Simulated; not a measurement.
## Decaying states in the gap of AsPbBrO2

A new crystal, AsPbBrO2: structure, gap and complex bands. It is built by putting As for Bi, Br for F in the BiPbO2F structure of space group Cm, with the volume rescaled by atomic radii. The parent structure comes from the Materials Project.

Main program and level: unnamed code; LDA DFT, plane waves, PAW files, in the first sound run; inputs show where later runs differ.

This is a report of a sequence of runs, with most program output left out.

The structure was built from a prototype and need not be the compound's stable phase.

## 1. The structure

It takes space group Cm (No. 8, monoclinic). The conventional cell has a = 7.129 Å, b = 4.127 Å, c = 6.704 Å, α = 90.00°, β = 90.98°, γ = 90.00°. Nearest to As lie 4 O at 2.28 to 2.46 Å and 3 Br at 2.71 to 2.72 Å. Pb has 4 O at 2.44 to 2.50 Å and 3 Br at 3.32 to 3.44 Å nearest. O has 1 Pb at 2.44 Å and 3 As at 2.45 to 2.46 Å nearest. O has 1 As at 2.28 Å and 3 Pb at 2.48 to 2.50 Å nearest. Nearest to Br lie 3 As at 2.71 to 2.72 Å and 3 Pb at 3.32 to 3.44 Å. It derives from BiPbO2F. As for Bi, Br for F in the BiPbO2F structure of space group Cm. Farther neighbours and most contacts between anions are not listed.

## 2. Relaxing the new crystal

The substituted atoms don't fit the parent's cell, so cell and atoms relax together. A small smearing keeps the run stable in case the gap closes on the way.

Input file input.yaml:

```yaml
crystal:
  lattice:
    - [3.5643617732, -2.0633730011, 0.0]
    - [3.5643617732, 2.0633730011, 0.0]
    - [-0.1144067192, 0.0, 6.7026431923]
  atoms:
    - { symbol: As, position: [0.701788, 0.701788, 0.291957] }
    - { symbol: Pb, position: [0.378059, 0.378059, 0.744991] }
    - { symbol: O, position: [0.370593, 0.370593, 0.381471] }
    - { symbol: O, position: [0.707939, 0.707939, 0.63236] }
    - { symbol: Br, position: [0.033344, 0.033344, 0.098521] }
kpoints:
  mp_grid: { grid: [6, 6, 4] }
scf:
  occupations: { method: gaussian, width: 0.03 }
hamiltonian:
  xc: lda
output:
  forces: true
  stress: true
relax:
  f_tol: 0.02
  max_steps: 60
  cell: {}
```

Launch:

```sh
dft run input.yaml --threads 2 --pin off --max-ram 4096MiB --backend cpu --events-out ev --progress --plain --runs-dir out
```

Elapsed: 64 s, on 2 threads of Intel Xeon 6975P-C (Granite Rapids), shared host; peak memory 0.49 GiB.

The steps of the relaxation:

```
step  energy less that of the first step (eV)  largest force component (eV/Å)  pressure (GPa)  volume (Å³)
   1                                   0.0000                          4.1520           -9.56        98.59
   2                                  -1.0849                          2.5413           -5.00        94.18
   3                                  -1.5155                          1.8742            4.65        89.49
   4                                  -1.7442                          1.0337            0.48        89.12
   5                                  -1.8837                          0.6485            0.46        89.38
   6                                  -1.9616                          0.4585            0.60        89.68
   7                                  -2.0323                          0.5784            1.19        89.70
   8                                  -1.9433                          2.6692            6.11        92.28
   9                                  -2.1175                          0.8500           -0.44        92.51
  10                                  -2.2251                          0.2397            0.85        94.51
  11                                  -2.2822                          0.3269           -0.16        97.05
  12                                  -2.2991                          0.2679            0.99        97.64
  13                                  -2.3014                          0.1652           -0.10        99.05
  14                                  -2.3028                          0.0446           -0.06        99.13
  15                                  -2.3031                          0.0198           -0.01        99.01
  16                                  -2.3034                          0.0069            0.01        98.93
 17*                                  -2.3076                          0.0080            0.06        98.93
  18                                  -2.3077                          0.0737            0.09        98.81
  19                                  -2.3079                          0.0203           -0.03        98.97
  20                                  -2.3082                          0.0101            0.02        98.90
 21*                                  -2.3082                          0.0102            0.02        98.90
```

Relaxation steps marked * repeat the geometry before them on a plane-wave basis chosen anew for their cell, so energy and pressure can jump there. Relaxation steps 8, 18 were tried and not accepted.

The run keeps the 2 symmetry operations that it works with, so distortions that break them were not tested.

```
     cell as run  before  after  change
           a (Å)   4.119  4.012  -2.6 %
           b (Å)   4.119  4.012  -2.6 %
           c (Å)   6.704  6.980  +4.1 %
           α (°)   90.85  92.53  +1.9 %
           β (°)   90.85  92.53  +1.9 %
           γ (°)   60.13  61.80  +2.8 %
volume (Å³/atom)   19.72  19.78  +0.3 %
```

The atoms that moved most (Å, as changes of fractional coordinates times the final cell):

```
atom      dx     dy      dz  length
 As1  -0.391  0.000   0.506   0.639
 Br5   0.128  0.000  -0.458   0.475
  O3   0.218  0.000   0.083   0.233
  O4   0.038  0.000  -0.137   0.143
 Pb2   0.007  0.000   0.006   0.009
```

Final coordinates:

```xyz
5
Lattice="3.4424 -2.0604 -0.0636 3.4424 2.0604 -0.0636 -0.2300 0.0000 6.9762" Properties=species:S:1:pos:R:3 pbc="T T T"
As    4.3735    0.0000    2.4533
Pb    2.4383    0.0000    5.1556
O     2.6817    0.0000    2.6972
O     4.7668    0.0000    4.1840
Br    0.3347    0.0000    0.2251
```

This step gave:

```
free energy  : -20180.1448 eV
Fermi energy : 7.194 eV
pressure     : 0.01753 GPa
```

The largest force component on a free atom ends at 0.010 eV/Å.

## 3. Band edges

The energy window and the wavevectors of the next steps follow from the band edges, so these are searched first, off the mesh as well.

Input file input.yaml:

```yaml
crystal:
  lattice:
    - [3.4423559018, -2.0603839018, -0.0635595491]
    - [3.4423559018, 2.0603839018, -0.0635595491]
    - [-0.2300119001, 0.0, 6.9761616282]
  atoms:
    - { symbol: As, position: [0.6473938773, 0.6473938773, 0.3634634868] }
    - { symbol: Pb, position: [0.3790794237, 0.3790794237, 0.7459405213] }
    - { symbol: O, position: [0.4026758636, 0.4026758636, 0.3939735265] }
    - { symbol: O, position: [0.7128481157, 0.7128481157, 0.6127465452] }
    - { symbol: Br, position: [0.0497257198, 0.0497257198, 0.0331759201] }
kpoints:
  mp_grid: { grid: [6, 6, 4] }
  band_path: { path: [VBM, CBM], npoints: 30 }
scf:
  occupations: { method: fixed }
hamiltonian:
  xc: lda
output:
  eigenvalues: true
  write_potential: true
  write_density: true
  volumetric_format: npy
  elf: true
```

Run time: 11 s. Hardware: 2 threads; peak memory 0.5 GiB.

This step gave:

```yaml
fermi_energy: 6.461 eV
gap_on_the_k_mesh: 1.468 eV
gap_on_path: 1.462 eV, by band count; negative where bands overlap
direct_gap_on_path: 1.814 eV
edge_places_on_path: 0, 0.4765 1/A along the path
```

The electronic bands at the labelled points (eV, zero at the Fermi level (highest filled level under fixed occupations); v1 is the highest filled band, c1 the lowest empty one):

```
  point     v4     v3     v2     v1    c1    c2    c3    c4
    VBM  -1.93  -1.37  -1.00   0.00  1.81  3.43  5.10  5.11
halfway  -1.83  -1.35  -1.07  -0.18  1.64  3.72  4.98  5.20
    CBM  -1.70  -1.34  -1.22  -0.40  1.46  4.07  4.86  5.16
```

Electrostatic potential energy in the ac plane of the conventional cell at fractional y = 0.000, with atoms of As and Pb and O and Br within 0.2 Å of it. With pseudopotentials it is smooth inside the atoms' cores, unlike the true potential.

Ten even steps from '_' (-48 eV) to '@' (13 eV), each cell a mean:
```
____::##@@@@@@@@@@@@@@@@@@@@@@@@@@%%--
****##@@@@%%%%####%%@@@@@@@@@@@@@@@@%%
@@@@@@@@%%**==----**%%@@@@@@@@@@@@@@@@
@@@@@@@@##--::--::--##@@@@@@@@@@@@@@@@
@@@@@@%%**::--++--::##@@@@@@@@@@@@@@@@
@@@@@@%%##::::--::--%%@@%%++**@@@@@@@@
@@@@@@@@%%++::::--**%%%%==..::**@@@@@@
@@@@@@@@@@%%##**##%%@@%%--__..**@@@@@@
@@@@@@@@@@@@@@@@@@@@@@%%++--==%%@@@@@@
@@@@@@@@@@@@%%****%%%%##****##@@@@@@@@
@@@@@@@@@@@@++..::++****%%##**%%@@@@@@
@@@@@@@@@@@@==____==**@@@@@@**%%@@@@@@
@@@@@@@@@@@@**--==****%%@@%%**%%@@@@@@
@@@@@@@@@@@@@@%%%%%%****##**##@@@@@@@@
@@@@@@@@@@@@@@@@@@@@%%######@@@@@@@@@@
####%%@@@@@@@@@@@@@@@@@@@@@@@@@@@@@@@@
....--%%@@@@@@@@@@@@@@@@@@@@@@@@@@@@**
______++@@@@@@@@@@@@@@@@@@@@@@@@@@%%::
______++@@@@@@@@@@@@@@@@@@@@@@@@@@##..
```
Columns run along a (6.9 Å; values clipped at the 3rd and 97th percentile), rows up along c (7.0 Å), edges of the conventional cell, whose origin can differ from the input's. Atoms in or near the plane, at fractional coordinates: As at (0.65, 0.36), Pb at (0.38, 0.75), O at (0.40, 0.39), O at (0.71, 0.61), Br at (0.05, 0.03).

ELF in the ac plane of the conventional cell at fractional y = 0.000, with atoms of As and Pb and O and Br within 0.2 Å of it. It is the smooth field of the valence electrons, not physical close to the nuclei.

Ten even steps from '_' (0.01) to '@' (0.86), each cell a mean:
```
++++%%@@++::..::....__________::##@@@@
@@@@@@**--::======--..________..==##@@
####**--::==========--..________..--**
----::::====::..::==--........____..::
____..::==--______==--::==****--..____
______::====..__::==::==%%@@@@%%==..__
______..--====--==--::**@@##%%@@##::__
________..::----::..::**%%++##@@##::__
__________..::====::..==%%%%%%##==..__
__________==##@@%%**----++****==..____
________::##@@####%%++----==++--..____
________::%%@@****%%++----==##**::____
________..##@@@@%%##++====**@@%%--____
......____==%%@@##====####@@@@%%::____
****++--____--==--::--##@@@@%%==....==
@@@@@@##--__________..--++**--....++%%
%%##@@@@##::____________....__..++@@@@
::..++@@%%--__________________::##@@%%
____++@@%%--__________________--%%@@##
```
Columns run along a (6.9 Å), rows up along c (7.0 Å), edges of the conventional cell, whose origin can differ from the input's. Atoms in or near the plane, at fractional coordinates: As at (0.65, 0.36), Pb at (0.38, 0.75), O at (0.40, 0.39), O at (0.71, 0.61), Br at (0.05, 0.03).

Valence density in the ac plane of the conventional cell at fractional y = 0.000, with atoms of As and Pb and O and Br within 0.2 Å of it. It is the smooth field of the valence electrons, not physical close to the nuclei.

Ten steps, logarithmic in the rise over the least value, from '0' (0 e/Å³) to '9' (25 e/Å³), each cell a mean:
```
3332100000000000123
3321111211000000012
1111124442100000001
0000246664100000000
0000257764211111000
0000246764213442100
0000134542125664100
0000012221135764100
0000001211124552100
0000012442223321000
0000024664357631000
0000025765489841000
0000014553489841000
0000012222246421000
1110000000122210000
2221000000000000001
3332100000000000013
2233100000000000123
2133100000000000123
```
Columns run along a (6.9 Å), rows up along c (7.0 Å), edges of the conventional cell, whose origin can differ from the input's. Atoms in or near the plane, at fractional coordinates: As at (0.65, 0.36), Pb at (0.38, 0.75), O at (0.40, 0.39), O at (0.71, 0.61), Br at (0.05, 0.03).

The searched edges give 1.46 eV, against 1.47 eV on the mesh.

## 4. Complex bands

This step: LDA DFT, plane waves, PAW files; complex bands by layer matching along the plane's normal.

The same crystal is laid in a cell whose first two vectors span the (001) plane (indices of the standard conventional cell, whose axes can be ordered otherwise than in the bulk input). At fixed energy and wavevector in the plane the solver finds all kz, real and complex. A few wavevectors are listed, (0, 0), (0.1562, -0.1562) and (0.5, 0) in units of the plane's reciprocal vectors; the slowest state needn't be among them.

Input file input.yaml:

```yaml
crystal:
  lattice:
    - [4.012360377, 0.0, 0.0]
    - [1.896308266, 3.535965321, 0.0]
    - [-0.307844858, -0.184225721, 6.970726574]
  atoms:
    - { symbol: As, position: [0.6473938773, 0.6473938773, 0.3634634868] }
    - { symbol: Pb, position: [0.3790794237, 0.3790794237, 0.7459405213] }
    - { symbol: O, position: [0.4026758636, 0.4026758636, 0.3939735265] }
    - { symbol: O, position: [0.7128481157, 0.7128481157, 0.6127465452] }
    - { symbol: Br, position: [0.0497257198, 0.0497257198, 0.0331759201] }
kpoints:
  mp_grid: { grid: [6, 6, 4] }
scf:
  occupations: { method: fixed }
hamiltonian:
  xc: lda
output:
  eigenvalues: true
  transmission:
    leads: [[0, 0]]
    kpoints: [[0.0, 0.0], [0.1562, -0.1562], [0.5, 0.0]]
    e_range: [-1.0, 2.46]
    de: 0.09
```

The job ended after 12 s (2 threads; peak memory 0.49 GiB; 18 s of CPU time).

This step gave:

```yaml
level_to_which_the_leads_are_filled: 0.7340 eV from the Fermi level
decay_constant_at_the_filling_level_zone_centre: 0.4939 Å⁻¹
decay_constant_at_the_filling_level_slowest_listed_point: 0.2818 Å⁻¹
```

K parallel (0, 0); values up to 1.5 1/Å, a degenerate pair printed once or twice; energies at which all values exceed this have no row. Im kz of the slowest decaying states against energy, zero at the highest filled level on the SCF mesh:

```
energy (eV)  decay 1 (Å⁻¹)  decay 2 (Å⁻¹)  decay 3 (Å⁻¹)  decay 4 (Å⁻¹)
      -1.00         0.0647          0.517          0.533          0.585
      -0.82          0.125          0.599          0.706          0.772
      -0.64          0.130          0.603          0.717          0.817
      -0.46          0.101          0.602          0.706          0.838
      -0.28          0.597          0.683          0.847          0.915
      -0.10          0.588          0.646          0.851          0.926
      -0.01          0.583          0.621          0.851          0.930
       0.17          0.302          0.544          0.569          0.848
       0.35          0.458          0.552          0.843          0.941
       0.53          0.480          0.531          0.836          0.945
       0.71          0.494          0.506          0.827          0.947
       0.89          0.475          0.504          0.816          0.944
       1.07          0.436          0.510          0.804          0.936
       1.25          0.386          0.514          0.790          0.903
       1.43          0.312          0.516          0.775          0.882
       1.52          0.257          0.516          0.766          0.872
       1.70          0.465          0.566          0.748          0.852
       1.88          0.172          0.432          0.596          0.727
       2.06          0.290          0.407          0.617          0.703
       2.24          0.344          0.383          0.645          0.664
       2.42          0.359          0.377          0.647          0.764
```

K parallel (0.1562, -0.1562); values up to 1.5 1/Å, a degenerate pair printed once or twice; energies at which all values exceed this have no row. Im kz of the slowest decaying states against energy, zero at the highest filled level on the SCF mesh:

```
energy (eV)  decay 1 (Å⁻¹)  decay 2 (Å⁻¹)  decay 3 (Å⁻¹)  decay 4 (Å⁻¹)
      -1.00          0.224          0.604          0.795          0.934
      -0.82          0.267          0.672          0.834           1.28
      -0.73          0.279          0.581          0.879           1.27
      -0.55          0.280          0.478          0.829           1.02
      -0.46          0.254          0.425          0.801           1.08
      -0.28          0.292          0.377          0.755           1.18
      -0.19          0.304          0.423          0.734           1.19
      -0.01          0.314          0.482          0.694           1.20
       0.08          0.314          0.504          0.675           1.20
       0.26          0.311          0.538          0.645           1.20
       0.35          0.308          0.551          0.635           1.20
       0.53          0.298          0.569          0.621           1.19
       0.62          0.290          0.575          0.616           1.18
       0.80          0.272          0.584          0.609           1.16
       0.89          0.259          0.587          0.606           1.15
       1.07          0.227          0.591          0.600           1.14
       1.16          0.205          0.592          0.597           1.13
       1.34          0.139          0.591          0.592           1.11
       1.43         0.0731          0.587          0.592           1.10
       1.61          0.579          0.591           1.08           1.18
       1.70          0.574          0.590           1.07           1.18
       1.88          0.564          0.587           1.05           1.17
       1.97         0.0831          0.558          0.585           1.04
       2.15          0.176          0.545          0.581           1.02
       2.24          0.200          0.538          0.579           1.01
       2.42          0.231          0.523          0.575          0.996
```

K parallel (0.5, 0); values up to 1.5 1/Å, a degenerate pair printed once or twice; energies at which all values exceed this have no row. The Im kz of the slowest decaying states by energy, zero at the highest filled level on the SCF mesh:

```
energy (eV)  decay 1 (Å⁻¹)  decay 2 (Å⁻¹)  decay 3 (Å⁻¹)  decay 4 (Å⁻¹)
      -1.00          0.156          0.320          0.774           1.29
      -0.82          0.151          0.384          0.872           1.22
      -0.64          0.105          0.431           1.07           1.08
      -0.46          0.162          0.248          0.466          0.918
      -0.28          0.231          0.301          0.490          0.850
      -0.10          0.272          0.334          0.503          0.825
      -0.01          0.288          0.346          0.506          0.821
       0.17          0.314          0.364          0.506          0.825
       0.35          0.334          0.376          0.501          0.840
       0.53          0.351          0.382          0.492          0.865
       0.71          0.365          0.381          0.482          0.897
       0.89          0.374          0.377          0.472          0.937
       1.07          0.357          0.388          0.464          0.983
       1.25          0.330          0.399          0.457          0.987
       1.43          0.290          0.409          0.451          0.933
       1.52          0.264          0.414          0.449          0.908
       1.70          0.191          0.426          0.443          0.864
       1.88          0.436          0.438          0.826           1.15
       2.06          0.428          0.453          0.791           1.16
       2.24          0.418          0.470          0.759           1.18
       2.42         0.0948          0.407          0.489          0.727
```

At the listed wavevectors the last open channel is at -0.01 eV and the next at +1.52 eV on the grid. At +0.71 eV, the grid energy nearest the filling level (the middle of the gap on the SCF mesh), the slowest state at the listed wavevectors decays with κ = 0.282 Å⁻¹, its amplitude falling by e over 3.5 Å. Through 1 nm of this crystal that state's transmission falls by exp(−2 × 0.282 Å⁻¹ × 10 Å) = 0.0036.

## 5. Band edges at another level

This step: PBE DFT, plane waves, PAW files.

The edges again with PBE, at the same atoms.

Input file input.yaml:

```yaml
crystal:
  lattice:
    - [3.4423559018, -2.0603839018, -0.0635595491]
    - [3.4423559018, 2.0603839018, -0.0635595491]
    - [-0.2300119001, 0.0, 6.9761616282]
  atoms:
    - { symbol: As, position: [0.6473938773, 0.6473938773, 0.3634634868] }
    - { symbol: Pb, position: [0.3790794237, 0.3790794237, 0.7459405213] }
    - { symbol: O, position: [0.4026758636, 0.4026758636, 0.3939735265] }
    - { symbol: O, position: [0.7128481157, 0.7128481157, 0.6127465452] }
    - { symbol: Br, position: [0.0497257198, 0.0497257198, 0.0331759201] }
kpoints:
  mp_grid: { grid: [6, 6, 4] }
  band_path: { path: [VBM, CBM], npoints: 30 }
scf:
  occupations: { method: fixed }
hamiltonian:
  xc: pbe
output:
  eigenvalues: true
```

The job ended after 12 s (2 threads; peak memory 0.46 GiB).

This step gave:

| Item | Value |
| --- | --- |
| free energy | -20680.4251 eV |
| Fermi energy | 6.846 eV |
| gap on the k-mesh | 1.529 eV |
| gap on path | 1.523 eV, by band count; negative where bands overlap |
| direct gap on path | 1.856 eV |

(Part 1 of 2 ends here.)

[Logs are printed without paths, hosts, clocks, repeated set-up lines and the standing remarks that a program may print on its own settings, such as how far it seeks lower states.]

[Hosts, paths, dates, database ids (printed as entryN), source tags and the programs' standing remarks are cut or masked in the printed files.]

[New means built here by substitution; the compound itself may be known and measured.]
